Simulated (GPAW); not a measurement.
# Work function of Cr2NCl2 MXene monolayer at several levels

Wanted: work functions and dipole of Cr2NCl2 MXene monolayer, with the cost of each level.

Program: GPAW 26.7.0. Level of theory: GPAW, PAW setups; layer in a repeated cell with vacuum, relaxation of atoms and in-plane cell, in the first sound run; inputs show where later runs differ. Results are calculated unless marked as measured.

### Step 1. Set-up

The cell holds 5 atoms: 2 Cl, 2 Cr and 1 N. Its edges and angles: a = 2.764 Å, b = 2.764 Å, c = 21.413 Å, α = 90.0°, β = 90.0°, γ = 120.0°. Vacuum lies along c.

### Step 2. Relaxing the atoms

The atoms are relaxed first, since the surface dipole, and with it the work function, follows the positions of the outer layers.

Contents of run.py:

```python
import json
import numpy as np
from ase import Atoms
from ase.filters import FrechetCellFilter
from ase.optimize import BFGS
from gpaw import GPAW, PW

slab = Atoms(
    ['Cl', 'Cr', 'N', 'Cr', 'Cl'],
    positions=[
        [-0.00000, 1.59607, 8.00000],
        [1.38224, 0.79804, 9.61555],
        [0.00000, 0.00000, 10.70634],
        [-0.00000, 1.59607, 11.79713],
        [1.38224, 0.79804, 13.41268]],
    cell=[[2.76448, 0.0, 0.0], [-1.38224, 2.39411, 0.0], [0.0, 0.0, 21.4127]],
    pbc=[True, True, True],
    magmoms=[0.0, 2.0, 0.0, 2.0, 0.0])

slab.calc = GPAW(mode=PW(600), xc='PBE', kpts={'size': (12, 12, 1), 'gamma': True},
                 occupations={'name': 'fermi-dirac', 'width': 0.05}, nbands='160%',
                 convergence={'density': 1e-05}, maxiter=200,
                 symmetry={'tolerance': 1e-3}, txt='slab.txt')
result = {}
# The in-plane cell is free; stress needs a cell that repeats along all three vectors
path = []
opt = BFGS(FrechetCellFilter(slab, mask=[1, 1, 0, 0, 0, 1]), maxstep=0.2)
opt.attach(lambda: path.append((slab.get_potential_energy(), slab.positions.tolist(), slab.get_forces().tolist())))
result['relaxed'] = bool(opt.run(fmax=0.02, steps=45))
result['path'] = path
result['cell'] = slab.cell.tolist()
print('in-plane lattice', slab.cell.cellpar().round(4)[[0, 1, 5]])
energy = slab.get_potential_energy()
fermi = slab.calc.get_fermi_level()
v = slab.calc.get_electrostatic_potential().mean((0, 1)) - fermi
n = slab.calc.get_pseudo_density().mean((0, 1))
L = slab.cell[2, 2]
z = np.arange(len(v)) * L / len(v)
low, high = slab.positions[:, 2].min(), slab.positions[:, 2].max()
below, above = np.interp([low - 5.8, high + 5.8], z, v)
slopes = [np.interp(x, z, np.gradient(v, z)) for x in (low - 5.8, high + 5.8)]
eps = np.array([[slab.calc.get_eigenvalues(k, s) for k in range(len(slab.calc.get_ibz_k_points()))]
                for s in range(slab.calc.get_number_of_spins())]) - fermi
top, bottom = eps[eps < 0].max(), eps[eps > 0].min()
dipole = slab.get_dipole_moment()[2]
print(f'energy {energy:.4f} eV, Fermi level {fermi:.4f} eV, dipole {dipole:.5f} e A')
print(f'potential 5.8 A off the faces, from the Fermi level: lower {below:.4f} eV, upper {above:.4f} eV')
print(f'slope of the potential there: lower {slopes[0]:.5f}, upper {slopes[1]:.5f} eV/A')
print(f'nearest levels on the mesh: {top:.4f} and {bottom:.4f} eV')
print('magnetic moment', round(slab.get_magnetic_moment(), 3))
result.update(energy=energy, fermi=fermi, dipole=dipole, below=below, above=above, slopes=slopes, edges=[top, bottom],
              z=z.tolist(), v=v.tolist(), n=n.tolist(), positions=slab.positions.tolist(),
              forces=slab.get_forces(apply_constraint=False).tolist(), moments=slab.get_magnetic_moments().tolist())
json.dump(result, open('result.json', 'w'))
```

Launch:

```sh
$ OMP_NUM_THREADS=1 OPENBLAS_NUM_THREADS=1 python run.py
```

The log of the run:

```text
Step          Energy          fmax
BFGS:    0      -30.816902        4.120687
BFGS:    1      -31.402776        3.549355
BFGS:    2      -32.727781        2.024428
BFGS:    3      -33.315904        0.747993
BFGS:    4      -33.395241        0.825310
BFGS:    5      -33.470433        0.778601
BFGS:    6      -33.534699        0.585581
BFGS:    7      -33.585144        0.513294
BFGS:    8      -33.612617        0.618963
BFGS:    9      -33.627200        0.506306
BFGS:   10      -33.635945        0.263110
BFGS:   11      -33.641086        0.043652
BFGS:   12      -33.643500        0.011567
in-plane lattice [  3.1489   3.1489 120.    ]
energy -33.6334 eV, Fermi level 0.0570 eV, dipole -0.00004 e A
potential 5.8 A off the faces, from the Fermi level: lower 4.8293 eV, upper 4.8305 eV
slope of the potential there: lower -0.00041, upper -0.00017 eV/A
nearest levels on the mesh: -0.0118 and 0.0279 eV
magnetic moment 5.696
```

Run time: 18 min. Hardware: 1 thread of AMD EPYC 9R14 (Zen 4), shared host; peak memory 0.89 GiB.

This step gave:

| Item | Value |
| --- | --- |
| dipole along the normal | -3.78e-5 e·Å |
| levels nearest the Fermi level on the mesh | -0.01179, 0.02786 eV from the Fermi level |
| site moments | 0.02819, 2.619, -0.05841, 2.619, 0.02819 μB |
| sum of the site moments | 5.237 μB |

The electrostatic potential energy of an electron (without an applied field's), less the Fermi level, planar mean oscillates, so the rows of the table below give means over windows of 1.54 Å about each position, cut where the curve ends. Its maxima inside the range that stand out by 2 % of the span (Å: eV): 8.7: -3.83, 10.3: -7.49, 11.1: -7.49, 12.7: -3.83. Its minima: 8.1: -19.5, 9.6: -15.2, 10.7: -13.2, 11.8: -15.2, 13.4: -19.5.

Electrostatic potential energy of an electron (without an applied field's), less the Fermi level, planar mean against z; means over each step:

| z (Å) | electrostatic potential energy of an electron (without an applied field's), less the Fermi level, planar mean (eV) |
| --- | --- |
| 0.77 | 4.83 |
| 2.31 | 4.83 |
| 3.85 | 4.83 |
| 5.39 | 4.81 |
| 6.93 | 1.50 |
| 8.47 | -10.3 |
| 10.01 | -11.5 |
| 11.55 | -11.0 |
| 13.09 | -10.3 |
| 14.63 | 2.75 |
| 16.17 | 4.82 |
| 17.71 | 4.83 |
| 19.25 | 4.83 |
| 20.79 | 4.83 |

The pseudo valence density, planar mean oscillates, so the rows of the table below give means over windows of 1.28 Å about each position, cut where the curve ends. Its maxima inside the range that stand out by 2 % of the span (Å: e/Å³): 8.2: 0.577, 9.6: 0.571, 10.8: 0.708, 11.8: 0.571, 13.2: 0.577. Its minima: 9.1: 0.338, 10.1: 0.511, 11.3: 0.511, 12.3: 0.338.

Pseudo valence density, planar mean against z; means over each step:

z (Å), pseudo valence density, planar mean (e/Å³) and a bar:
```
     4.48      0.000 
     5.76      0.003 
     7.04      0.189 #########
     8.32      0.495 ########################
     9.60      0.484 #######################
    10.88      0.623 ##############################
    12.16      0.446 #####################
    13.44      0.504 ########################
    14.72      0.076 ####
    16.00      0.001 
    17.28      0.000
```

Site moment by atom:

| atom | site moment (μB) |
| --- | --- |
| Cl1 | 0.03 |
| Cr2 | 2.62 |
| N3 | -0.06 |
| Cr4 | 2.62 |
| Cl5 | 0.03 |

The relaxation lowered the energy of the cell by 2.84 eV (energies extrapolated to zero smearing; the optimiser's log prints free energies). The largest force left on a free atom is 0.0052 eV/Å.

### Step 3. The slab's potential

The work function is the vacuum plateau of the electrostatic potential less the Fermi level; a dipole layer lets the two faces have plateaus of their own.

This step: GPAW, PAW setups; slab in vacuum (GPAW 26.7.0).

Edit run.py of step 2 so:

```diff
@@ -3,4 +3,2 @@
 from ase import Atoms
-from ase.filters import FrechetCellFilter
-from ase.optimize import BFGS
 from gpaw import GPAW, PW
@@ -10,24 +8,17 @@
     positions=[
-        [-0.00000, 1.59607, 8.00000],
-        [1.38224, 0.79804, 9.61555],
-        [0.00000, 0.00000, 10.70634],
-        [-0.00000, 1.59607, 11.79713],
-        [1.38224, 0.79804, 13.41268]],
-    cell=[[2.76448, 0.0, 0.0], [-1.38224, 2.39411, 0.0], [0.0, 0.0, 21.4127]],
-    pbc=[True, True, True],
+        [0.00000, 1.81800, 8.00000],
+        [1.57443, 0.90900, 9.61679],
+        [-0.00000, 0.00000, 10.70097],
+        [0.00000, 1.81800, 11.78516],
+        [1.57443, 0.90900, 13.40194]],
+    cell=[[3.14887, 0.0, 0.0], [-1.57443, 2.727, 0.0], [0.0, 0.0, 21.4019]],
+    pbc=[True, True, False],
     magmoms=[0.0, 2.0, 0.0, 2.0, 0.0])
 
-slab.calc = GPAW(mode=PW(600), xc='PBE', kpts={'size': (12, 12, 1), 'gamma': True},
+slab.calc = GPAW(mode=PW(500), xc='PBE', kpts={'size': (12, 12, 1), 'gamma': True},
                  occupations={'name': 'fermi-dirac', 'width': 0.05}, nbands='160%',
                  convergence={'density': 1e-05}, maxiter=200,
+                 poissonsolver={'dipolelayer': 'xy'},
                  symmetry={'tolerance': 1e-3}, txt='slab.txt')
 result = {}
-# The in-plane cell is free; stress needs a cell that repeats along all three vectors
-path = []
-opt = BFGS(FrechetCellFilter(slab, mask=[1, 1, 0, 0, 0, 1]), maxstep=0.2)
-opt.attach(lambda: path.append((slab.get_potential_energy(), slab.positions.tolist(), slab.get_forces().tolist())))
-result['relaxed'] = bool(opt.run(fmax=0.02, steps=45))
-result['path'] = path
-result['cell'] = slab.cell.tolist()
-print('in-plane lattice', slab.cell.cellpar().round(4)[[0, 1, 5]])
 energy = slab.get_potential_energy()
```

The log of the run:

```text
energy -33.1847 eV, Fermi level 0.0583 eV, dipole 0.00096 e A
potential 5.8 A off the faces, from the Fermi level: lower 4.8412 eV, upper 4.8276 eV
slope of the potential there: lower 0.00010, upper -0.00010 eV/A
nearest levels on the mesh: -0.0149 and 0.0255 eV
magnetic moment 5.689
```

Wall time 72 s (1 thread); peak memory 0.32 GiB.

Numbers from this step:

```
dipole along the normal                    : 9.55e-4 e·Å
levels nearest the Fermi level on the mesh : -0.01488, 0.02549 eV from the Fermi level
upper work function                        : 4.828 eV
lower work function                        : 4.841 eV
site moments                               : 0.02808, 2.616, -0.05871, 2.616, 0.02808 μB
sum of the site moments                    : 5.230 μB
```

The electrostatic potential energy of an electron (without an applied field's), less the Fermi level, planar mean oscillates, so the rows of the table below give means over windows of 1.43 Å about each position, cut where the curve ends. Its maxima inside the range that stand out by 2 % of the span (Å: eV): 8.8: -3.78, 10.2: -7.57, 11.2: -7.57, 12.6: -3.79. Its minima: 8.0: -19.6, 9.6: -15.2, 10.7: -13.2, 11.8: -15.2, 13.4: -19.6.

The electrostatic potential energy of an electron (without an applied field's), less the Fermi level, planar mean by z; means over each step:

| z (Å) | electrostatic potential energy of an electron (without an applied field's), less the Fermi level, planar mean (eV) |
| --- | --- |
| 0.71 | 4.84 |
| 2.15 | 4.84 |
| 3.58 | 4.84 |
| 5.01 | 4.83 |
| 6.44 | 4.26 |
| 7.87 | -9.79 |
| 9.30 | -9.61 |
| 10.73 | -9.57 |
| 12.16 | -9.45 |
| 13.59 | -9.54 |
| 15.02 | 4.33 |
| 16.45 | 4.82 |
| 17.88 | 4.83 |
| 19.31 | 4.83 |
| 20.74 | 4.83 |

The pseudo valence density, planar mean oscillates, so the rows of the table below give means over windows of 0.5 Å about each position, cut where the curve ends. Its maxima inside the range that stand out by 2 % of the span (Å: e/Å³): 8.22: 0.578, 9.75: 0.566, 10.70: 0.708, 11.66: 0.566, 13.19: 0.578. Its minima: 8.98: 0.334, 9.94: 0.511, 11.47: 0.511, 12.42: 0.334.

The pseudo valence density, planar mean by z; means over each step:

| z (Å) | pseudo valence density, planar mean (e/Å³) |
| --- | --- |
| 4.5 | 3.0e-5 |
| 5.0 | 1.5e-4 |
| 5.5 | 7.7e-4 |
| 6.0 | 0.00427 |
| 6.5 | 0.0244 |
| 7.0 | 0.125 |
| 7.5 | 0.416 |
| 8.0 | 0.538 |
| 8.5 | 0.500 |
| 9.0 | 0.364 |
| 9.5 | 0.508 |
| 10.0 | 0.536 |
| 10.5 | 0.662 |
| 11.0 | 0.635 |
| 11.5 | 0.535 |
| 12.0 | 0.476 |
| 12.5 | 0.368 |
| 13.0 | 0.527 |
| 13.5 | 0.533 |
| 14.0 | 0.351 |
| 14.5 | 0.0961 |
| 15.0 | 0.0169 |
| 15.5 | 0.00303 |
| 16.0 | 5.8e-4 |
| 16.5 | 1.1e-4 |
| 17.0 | 2.3e-5 |

The potential is flat to 1.0e-4 eV/Å where it is read, so the vacuum is wide enough.

### Step 4. Self-consistent run: xc = "RPBE"

The same geometry under RPBE, to see how far the functional moves the levels against the vacuum.

Edit run.py of step 3 so:

```diff
@@ -17,3 +17,3 @@
 
-slab.calc = GPAW(mode=PW(500), xc='PBE', kpts={'size': (12, 12, 1), 'gamma': True},
+slab.calc = GPAW(mode=PW(500), xc='RPBE', kpts={'size': (12, 12, 1), 'gamma': True},
                  occupations={'name': 'fermi-dirac', 'width': 0.05}, nbands='160%',
```

The log of the run:

```text
energy -31.2470 eV, Fermi level 0.1879 eV, dipole 0.00095 e A
potential 5.8 A off the faces, from the Fermi level: lower 4.7183 eV, upper 4.7048 eV
slope of the potential there: lower 0.00010, upper -0.00010 eV/A
nearest levels on the mesh: -0.0788 and 0.0015 eV
magnetic moment 5.836
```

Run time: 70 s. Hardware: 1 thread; peak memory 0.33 GiB.

Numbers from this step:

| Item | Value |
| --- | --- |
| dipole along the normal | 9.54e-4 e·Å |
| levels nearest the Fermi level on the mesh | -0.07877, 0.001461 eV from the Fermi level |
| upper work function | 4.705 eV |
| lower work function | 4.718 eV |
| site moments | 0.02747, 2.688, -0.06582, 2.688, 0.02747 μB |
| sum of the site moments | 5.365 μB |

The electrostatic potential energy of an electron (without an applied field's), less the Fermi level, planar mean oscillates, so the rows of the table below give means over windows of 1.43 Å about each position, cut where the curve ends. Its maxima inside the range that stand out by 2 % of the span (Å: eV): 8.8: -3.93, 10.2: -7.75, 11.2: -7.75, 12.6: -3.93. Its minima: 8.0: -19.7, 9.6: -15.3, 10.7: -13.4, 11.8: -15.3, 13.4: -19.7.

Electrostatic potential energy of an electron (without an applied field's), less the Fermi level, planar mean against z; means over each step:

z (Å), electrostatic potential energy of an electron (without an applied field's), less the Fermi level, planar mean (eV) and a bar from the least value:
```
     0.71        4.7 ##############################
     2.15        4.7 ##############################
     3.58        4.7 ##############################
     5.01        4.7 ##############################
     6.44        4.1 #############################
     7.87       -9.9 
     9.30       -9.8 
    10.73       -9.7 
    12.16       -9.6 #
    13.59       -9.6 #
    15.02        4.2 #############################
    16.45        4.7 ##############################
    17.88        4.7 ##############################
    19.31        4.7 ##############################
    20.74        4.7 ##############################
```

The pseudo valence density, planar mean oscillates, so the rows of the table below give means over windows of 0.5 Å about each position, cut where the curve ends. Its maxima inside the range that stand out by 2 % of the span (Å: e/Å³): 8.22: 0.578, 9.75: 0.566, 10.70: 0.707, 11.66: 0.566, 13.19: 0.578. Its minima: 8.98: 0.333, 9.94: 0.511, 11.47: 0.511, 12.42: 0.333.

Table of pseudo valence density, planar mean by z; means over each step:

| z (Å) | pseudo valence density, planar mean (e/Å³) |
| --- | --- |
| 4.5 | 3.2e-5 |
| 5.0 | 1.6e-4 |
| 5.5 | 7.9e-4 |
| 6.0 | 0.00427 |
| 6.5 | 0.0241 |
| 7.0 | 0.125 |
| 7.5 | 0.416 |
| 8.0 | 0.539 |
| 8.5 | 0.500 |
| 9.0 | 0.364 |
| 9.5 | 0.508 |
| 10.0 | 0.536 |
| 10.5 | 0.662 |
| 11.0 | 0.635 |
| 11.5 | 0.535 |
| 12.0 | 0.475 |
| 12.5 | 0.367 |
| 13.0 | 0.528 |
| 13.5 | 0.533 |
| 14.0 | 0.351 |
| 14.5 | 0.0958 |
| 15.0 | 0.0167 |
| 15.5 | 0.00305 |
| 16.0 | 6.0e-4 |
| 16.5 | 1.1e-4 |
| 17.0 | 2.4e-5 |

Site moment by atom:

| atom | site moment (μB) |
| --- | --- |
| Cl1 | 0.03 |
| Cr2 | 2.69 |
| N3 | -0.07 |
| Cr4 | 2.69 |
| Cl5 | 0.03 |

Force by atom:

| atom | x (eV/Å) | y (eV/Å) | z (eV/Å) | size |
| --- | --- | --- | --- | --- |
| Cl1 | 0.000 | 0.000 | -0.272 | 0.272 |
| Cr2 | 0.000 | 0.000 | -0.229 | 0.229 |
| N3 | 0.000 | 0.000 | 0.000 | 0.000 |
| Cr4 | 0.000 | 0.000 | 0.229 | 0.229 |
| Cl5 | 0.000 | 0.000 | 0.272 | 0.272 |

The upper face's work function is 4.705 eV, against 4.828 eV in the first plane-wave PBE run at this geometry.

### Step 5. Self-consistent run: xc = "revPBE"

The same geometry under revPBE, to see how far the functional moves the levels against the vacuum.

Edit run.py of step 4 so:

```diff
@@ -17,3 +17,3 @@
 
-slab.calc = GPAW(mode=PW(500), xc='RPBE', kpts={'size': (12, 12, 1), 'gamma': True},
+slab.calc = GPAW(mode=PW(500), xc='revPBE', kpts={'size': (12, 12, 1), 'gamma': True},
                  occupations={'name': 'fermi-dirac', 'width': 0.05}, nbands='160%',
```

The log of the run:

```text
energy -31.5216 eV, Fermi level 0.1731 eV, dipole 0.00095 e A
potential 5.8 A off the faces, from the Fermi level: lower 4.7210 eV, upper 4.7075 eV
slope of the potential there: lower 0.00010, upper -0.00010 eV/A
nearest levels on the mesh: -0.0093 and 0.0163 eV
magnetic moment 5.801
```

Elapsed: 73 s, on 1 thread; peak memory 0.33 GiB.

This step gave:

- levels nearest the Fermi level on the mesh: -0.009310, 0.01630 eV from the Fermi level
- upper work function: 4.708 eV
- lower work function: 4.721 eV
- site moments: 0.02762, 2.671, -0.06430, 2.671, 0.02762 μB
- sum of the site moments: 5.333 μB

The upper face's work function is 4.708 eV, against 4.828 eV in the first plane-wave PBE run at this geometry.

### Step 6. Self-consistent run: xc = "vdW-DF2"

The same geometry under vdW-DF2, to see how far the functional moves the levels against the vacuum (the van der Waals functionals take revPBE setups).

Edit run.py of step 5 so:

```diff
@@ -17,3 +17,3 @@
 
-slab.calc = GPAW(mode=PW(500), xc='revPBE', kpts={'size': (12, 12, 1), 'gamma': True},
+slab.calc = GPAW(mode=PW(500), xc='vdW-DF2', kpts={'size': (12, 12, 1), 'gamma': True},
                  occupations={'name': 'fermi-dirac', 'width': 0.05}, nbands='160%',
```

The log of the run:

```text
energy -190.4790 eV, Fermi level -0.1602 eV, dipole 0.00095 e A
potential 5.8 A off the faces, from the Fermi level: lower 5.1840 eV, upper 5.1705 eV
slope of the potential there: lower 0.00007, upper -0.00007 eV/A
nearest levels on the mesh: -0.0146 and 0.0213 eV
magnetic moment 5.413
```

Elapsed: 87 s, on 1 thread; peak memory 0.52 GiB.

This step gave:

| Quantity | Value |
| --- | --- |
| levels nearest the Fermi level on the mesh | -0.01459, 0.02131 eV from the Fermi level |
| upper work function | 5.170 eV |
| lower work function | 5.184 eV |
| site moments | 0.02772, 2.487, -0.02271, 2.487, 0.02772 μB |
| sum of the site moments | 5.008 μB |

The upper face's work function is 5.170 eV, against 4.828 eV in the first plane-wave PBE run at this geometry.

### Step 7. Self-consistent run: xc = "LDA"

The same geometry under LDA, to see how far the functional moves the levels against the vacuum.

Edit run.py of step 6 so:

```diff
@@ -17,3 +17,3 @@
 
-slab.calc = GPAW(mode=PW(500), xc='vdW-DF2', kpts={'size': (12, 12, 1), 'gamma': True},
+slab.calc = GPAW(mode=PW(500), xc='LDA', kpts={'size': (12, 12, 1), 'gamma': True},
                  occupations={'name': 'fermi-dirac', 'width': 0.05}, nbands='160%',
```

The log of the run:

```text
energy -36.9083 eV, Fermi level -0.2753 eV, dipole 0.00096 e A
potential 5.8 A off the faces, from the Fermi level: lower 5.1686 eV, upper 5.1551 eV
slope of the potential there: lower 0.00009, upper -0.00009 eV/A
nearest levels on the mesh: -0.0156 and 0.0014 eV
magnetic moment 5.406
```

Elapsed: 79 s, on 1 thread; peak memory 0.31 GiB.

This step gave:

```
dipole along the normal                    : 9.61e-4 e·Å
levels nearest the Fermi level on the mesh : -0.01564, 0.001428 eV from the Fermi level
upper work function                        : 5.155 eV
lower work function                        : 5.169 eV
site moments                               : 0.03127, 2.475, -0.06646, 2.475, 0.03127 μB
sum of the site moments                    : 4.945 μB
```

The electrostatic potential energy of an electron (without an applied field's), less the Fermi level, planar mean oscillates, so the rows of the table below give means over windows of 1.43 Å about each position, cut where the curve ends. Its maxima inside the range that stand out by 2 % of the span (Å: eV): 8.8: -3.39, 10.2: -7.19, 11.2: -7.19, 12.6: -3.40. Its minima: 8.0: -19.3, 9.6: -14.8, 10.7: -12.9, 11.8: -14.8, 13.4: -19.3.

The electrostatic potential energy of an electron (without an applied field's), less the Fermi level, planar mean by z; means over each step:

| z (Å) | electrostatic potential energy of an electron (without an applied field's), less the Fermi level, planar mean (eV) |
| --- | --- |
| 0.71 | 5.17 |
| 2.15 | 5.17 |
| 3.58 | 5.17 |
| 5.01 | 5.16 |
| 6.44 | 4.57 |
| 7.87 | -9.51 |
| 9.30 | -9.20 |
| 10.73 | -9.19 |
| 12.16 | -9.04 |
| 13.59 | -9.26 |
| 15.02 | 4.65 |
| 16.45 | 5.15 |
| 17.88 | 5.15 |
| 19.31 | 5.16 |
| 20.74 | 5.16 |

The upper face's work function is 5.155 eV, against 4.828 eV in the first plane-wave PBE run at this geometry.

(Part 1 of 2 ends here.)

[Logs are printed without paths, hosts, clocks, repeated set-up lines and the standing remarks that a program may print on its own settings, such as how far it seeks lower states.]

[Hosts, paths, dates, database ids (printed as entryN), source tags and the programs' standing remarks are cut or masked in the printed files.]
